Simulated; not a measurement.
# KF (Pm-3m): converging a phonon calculation, part 2 of 2

How do the frequencies of KF (Pm-3m) move with q mesh, k mesh and cutoff?

DFT LDA, scalar-relativistic, plane waves, PAW; PAW set soft_1.

So far. Step 11 (Another k mesh, q mesh 2×2×2): The highest optical mode at the zone centre (no LO-TO term) is 180.8 cm⁻¹, +0.0 cm⁻¹ against the base run. Step 12 (Another k mesh, k-mesh 12×12×12, q mesh 2×2×2): The highest optical mode at the zone centre (no LO-TO term) is 180.8 cm⁻¹, +0.0 cm⁻¹ against the base run. The relaxed cell has a = 3.083 Å (conventional setting).

## (13) The series together

Times are for 4 threads of Arm Neoverse V2, shared host. The series side by side:

| no. | k-mesh | lowest mode on the q mesh (acoustic modes at Γ apart) (cm⁻¹) | highest frequency on the path or at a solved wavevector (cm⁻¹) | time | memory (GiB) |
| --- | --- | --- | --- | --- | --- |
| 1 | 6×6×6 | 67.93 | 336.8 | 4.7 s | 0.44 |
| 2 | 8×8×8 | 67.93 | 336.8 | 7.9 s | 0.49 |
| 3 | 12×12×12 | 67.93 | 336.8 | 19 s | 0.68 |

The runs together. The phonon density of states by wavenumber; read off at these points; values in 1/cm⁻¹/cell:

| wavenumber (cm⁻¹) | 6×6×6 | 8×8×8 | 12×12×12 |
| --- | --- | --- | --- |
| 2 | 1.0e-5 | 1.0e-5 | 1.0e-5 |
| 12 | 1.4e-4 | 1.4e-4 | 1.4e-4 |
| 22 | 4.8e-4 | 4.8e-4 | 4.8e-4 |
| 28 | 7.9e-4 | 7.9e-4 | 7.9e-4 |
| 38 | 0.00186 | 0.00186 | 0.00185 |
| 48 | 0.00314 | 0.00314 | 0.00314 |
| 58 | 0.00525 | 0.00525 | 0.00525 |
| 68 | 0.00973 | 0.00973 | 0.00972 |
| 72 | 0.0201 | 0.0201 | 0.0201 |
| 82 | 0.0246 | 0.0246 | 0.0246 |
| 92 | 0.0191 | 0.0191 | 0.0191 |
| 102 | 0.017 | 0.017 | 0.017 |
| 112 | 0.0160 | 0.0160 | 0.0160 |
| 122 | 0.0161 | 0.0161 | 0.0161 |
| 128 | 0.0158 | 0.0158 | 0.0158 |
| 138 | 0.0171 | 0.0171 | 0.0171 |
| 148 | 0.0300 | 0.0300 | 0.0300 |
| 158 | 0.0489 | 0.0489 | 0.0489 |
| 168 | 0.0462 | 0.0462 | 0.0462 |
| 172 | 0.0602 | 0.0602 | 0.0602 |
| 178 | 0.0642 | 0.0642 | 0.0642 |
| 182 | 0.0477 | 0.0477 | 0.0478 |
| 188 | 0.0536 | 0.0536 | 0.0535 |
| 192 | 0.0502 | 0.0501 | 0.0502 |
| 202 | 0.0227 | 0.0227 | 0.0227 |
| 212 | 0.0345 | 0.0345 | 0.0345 |
| 218 | 0.0288 | 0.0288 | 0.0288 |
| 228 | 0.0280 | 0.0280 | 0.0279 |
| 232 | 0.0376 | 0.0375 | 0.0376 |
| 238 | 0.0179 | 0.0179 | 0.0179 |
| 248 | 0.0120 | 0.0120 | 0.0120 |
| 258 | 0.0101 | 0.0101 | 0.0101 |
| 268 | 0.00924 | 0.00924 | 0.00924 |
| 272 | 0.00898 | 0.00898 | 0.00898 |
| 282 | 0.00862 | 0.00862 | 0.00862 |
| 292 | 0.00837 | 0.00837 | 0.00837 |
| 302 | 0.00608 | 0.00608 | 0.00608 |
| 312 | 0.00465 | 0.00465 | 0.00465 |
| 318 | 0.00403 | 0.00403 | 0.00403 |
| 328 | 0.00264 | 0.00264 | 0.00264 |
| 338 | 1.0e-4 | 1.0e-4 | 1.0e-4 |

The runs together, line C_V. The C_V, 6×6×6 = 8×8×8 = 12×12×12 by temperature:

| temperature (K) | C_V, 6×6×6 = 8×8×8 = 12×12×12 (J/mol-atom/K) |
| --- | --- |
| 0 | 0 |
| 50 | 5.83 |
| 100 | 15.1 |
| 150 | 19.6 |
| 200 | 21.7 |
| 250 | 22.8 |
| 300 | 23.4 |
| 350 | 23.8 |
| 400 | 24.1 |
| 450 | 24.2 |
| 500 | 24.4 |
| 550 | 24.5 |
| 600 | 24.5 |
| 650 | 24.6 |
| 700 | 24.6 |
| 750 | 24.7 |
| 800 | 24.7 |
| 850 | 24.7 |
| 900 | 24.8 |
| 950 | 24.8 |
| 1000 | 24.8 |

## (14) Another cutoff, cutoff 170 eV, q mesh 2×2×2

The cutoff is set to 170 eV on a small fixed q mesh.

Input file input.yaml:

```yaml
crystal:
  lattice:
    - [3.0831865733, 0.0, 0.0]
    - [0.0, 3.0831865733, 0.0]
    - [0.0, 0.0, 3.0831865733]
  atoms:
    - { symbol: K, position: [0.0, 0.0, 0.0] }
    - { symbol: F, position: [0.5, 0.5, 0.5] }
kpoints:
  mp_grid: { grid: [8, 8, 8] }
hamiltonian:
  xc: lda
  pseudopotentials: { kind: paw, paw: { folder: soft_1 }, xc_functional: pbe }
scf:
  occupations: { method: fixed }
output:
  eigenvalues: true
phonons:
  method: dfpt
  qmesh: [2, 2, 2]
  temperatures: { t_max: 1000, t_step: 50 }
  qpath:
    path:
      - [[0.0, 0.0, 0.0], [0.0, 0.5, 0.0], [0.5, 0.5, 0.0], [0.0, 0.0, 0.0], [0.5, 0.5, 0.5], [0.0, 0.5, 0.0]]
      - [[0.5, 0.5, 0.5], [0.5, 0.5, 0.0]]
    npoints: 10
basis:
  ecutwfc: 170
```

Launch:

```sh
> dft run input.yaml --threads 4 --pin off --max-ram 10240MiB --backend cpu --events-out ev --progress --plain --runs-dir out
```

Elapsed: 3.5 s, on 4 threads of Arm Neoverse V2, shared host; peak memory 0.41 GiB.

The run finished; it serves as a test, and its numbers are not taken as the result.

## (15) Another cutoff, cutoff 230 eV, q mesh 2×2×2

The cutoff is set to 230 eV on a small fixed q mesh.

Changes to input.yaml since step 14:

```diff
@@ -27,2 +27,2 @@
 basis:
-  ecutwfc: 170
+  ecutwfc: 230
```

Run time: 4.1 s. Hardware: 4 threads; peak memory 0.43 GiB.

The run finished; it serves as a test, and its numbers are not taken as the result.

## (16) Another cutoff, cutoff 290 eV, q mesh 2×2×2

The cutoff is set to 290 eV on a small fixed q mesh.

Changes to input.yaml since step 15:

```diff
@@ -27,2 +27,2 @@
 basis:
-  ecutwfc: 230
+  ecutwfc: 290
```

The job ended after 5.3 s (4 threads; peak memory 0.45 GiB; 18 s of CPU time).

The run finished; it serves as a test, and its numbers are not taken as the result.

## (17) Another cutoff, cutoff 360 eV, q mesh 2×2×2

The cutoff is set to 360 eV on a small fixed q mesh.

Changes to input.yaml since step 16:

```diff
@@ -27,2 +27,2 @@
 basis:
-  ecutwfc: 290
+  ecutwfc: 360
```

Wall time 6 s (4 threads); peak memory 0.49 GiB.

The highest optical mode at the zone centre (no LO-TO term) is 180.8 cm⁻¹, -0.0 cm⁻¹ against the base run.

## (18) Another cutoff, cutoff 550 eV, q mesh 2×2×2

The cutoff is set to 550 eV on a small fixed q mesh.

Changes to input.yaml since step 17:

```diff
@@ -27,2 +27,2 @@
 basis:
-  ecutwfc: 360
+  ecutwfc: 550
```

Elapsed: 10 s, on 4 threads; peak memory 0.53 GiB.

Frequencies (cm⁻¹) solved at each irreducible wavevector; negative means imaginary. Frequencies by wavevector, by row:

| q in reciprocal lattice units | star | mode 1 | mode 2 | mode 3 | mode 4 | mode 5 | mode 6 |
| --- | --- | --- | --- | --- | --- | --- | --- |
| 0 0 0 | 1 | 0 | 0 | 0 | 180.7 | 180.7 | 180.7 |
| 0 0 -0.5 | 3 | 86.9 | 86.9 | 155.2 | 155.2 | 234.4 | 295.4 |
| 0 -0.5 -0.5 | 3 | 67.8 | 138 | 182.8 | 182.8 | 231.2 | 231.2 |
| -0.5 -0.5 -0.5 | 1 | 172.4 | 172.4 | 172.4 | 230 | 230 | 230 |

The highest optical mode at the zone centre (no LO-TO term) is 180.7 cm⁻¹, -0.2 cm⁻¹ against the base run.

## (19) Outcome

```
mean frequency, q mesh 2×2×2                                             : 175 cm⁻¹
mean frequency, q mesh 3×3×3                                             : 176 cm⁻¹
mean frequency, q mesh 6×6×6                                             : 176 cm⁻¹
highest optical mode at the zone centre (no LO-TO term), k-mesh 2×2×2    : 143 cm⁻¹
highest optical mode at the zone centre (no LO-TO term), k-mesh 4×4×4    : 181 cm⁻¹
highest optical mode at the zone centre (no LO-TO term), k-mesh 6×6×6    : 181 cm⁻¹
highest optical mode at the zone centre (no LO-TO term), k-mesh 8×8×8    : 181 cm⁻¹
highest optical mode at the zone centre (no LO-TO term), k-mesh 12×12×12 : 181 cm⁻¹
highest optical mode at the zone centre (no LO-TO term), cutoff 170 eV   : -164 cm⁻¹
highest optical mode at the zone centre (no LO-TO term), cutoff 230 eV   : 197 cm⁻¹
highest optical mode at the zone centre (no LO-TO term), cutoff 290 eV   : 168 cm⁻¹
highest optical mode at the zone centre (no LO-TO term), cutoff 360 eV   : 181 cm⁻¹
highest optical mode at the zone centre (no LO-TO term), cutoff 550 eV   : 181 cm⁻¹
```

What this shows: Over the whole q mesh series, coarse runs included, the mean frequency runs from 174.9 to 175.6 cm⁻¹; from 2×2×2 on it stays within 0.7 cm⁻¹ of the finest run (6×6×6), against a tolerance of 1.8. The k mesh changes along this series too, so part of the change is its. Over the whole k mesh series, coarse runs included, the lowest mode on the q mesh (acoustic modes at Γ apart) runs from 28.8 to 67.9 cm⁻¹; from 4×4×4 on all solved modes stay within 0.4 cm⁻¹ of the finest run (12×12×12), against a tolerance of 3.0. Over the whole cutoff series, coarse runs included, the lowest mode on the q mesh (acoustic modes at Γ apart) runs from -164.0 to 81.4 cm⁻¹; from 360 eV on all solved modes stay within 0.9 cm⁻¹ of the finest run (550 eV), against a tolerance of 3.0. All runs share the cell relaxed at the base settings, which is not exactly at rest under another k mesh or cutoff. The PAW files were made for PBE and serve the other functionals too. These are harmonic frequencies at zero temperature: anharmonic shifts, linewidths and thermal expansion are left out.

[Logs are printed without paths, hosts, clocks, repeated set-up lines and the standing remarks that a program may print on its own settings, such as how far it seeks lower states.]

[Hosts, paths, dates, database ids (printed as entryN), source tags and the programs' standing remarks are cut or masked in the printed files.]
